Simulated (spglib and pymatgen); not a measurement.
## Yb₆Al₇Cu₁₆ in Fm-3m

Space group Fm-3m (No. 225); a = b = c = 12.311 Å, α = β = γ = 90.00°

```json
[
 {"atom": "Yb", "site": "24e", "symmetry": "4m.m", "x": "0.0000", "y": "0.0000", "z": "0.2872"},
 {"atom": "Al", "site": "4a", "symmetry": "m-3m", "x": "0.0000", "y": "0.0000", "z": "0.0000"},
 {"atom": "Al", "site": "24d", "symmetry": "m.mm", "x": "0.0000", "y": "0.2500", "z": "0.2500"},
 {"atom": "Cu", "site": "32f", "symmetry": ".3m", "x": "0.1219", "y": "0.1219", "z": "0.1219"},
 {"atom": "Cu", "site": "32f", "symmetry": ".3m", "x": "0.3281", "y": "0.3281", "z": "0.3281"}
]
```

Task: Decompose the zone-centre vibrations into irreducible representations and say which are IR or Raman active.

Result: Point group m-3m, 29 atoms in the primitive cell, 87 modes. Γ = 3A1g + 3Eg + 3T1g + 5T2g + 3A2u + 3Eu + 10T1u + 5T2u. Acoustic: T1u. IR active: 9T1u. Raman active: 3A1g + 3Eg + 5T2g. Silent: 3T1g + 3A2u + 3Eu + 5T2u. (Labels as in phonopy's character tables, standard setting.)

The structure is the DFT-relaxed one (GGA, GGA+U or r2SCAN) of Materials Project entry mp-1193533. By spglib and pymatgen, symprec 0.01 Å.
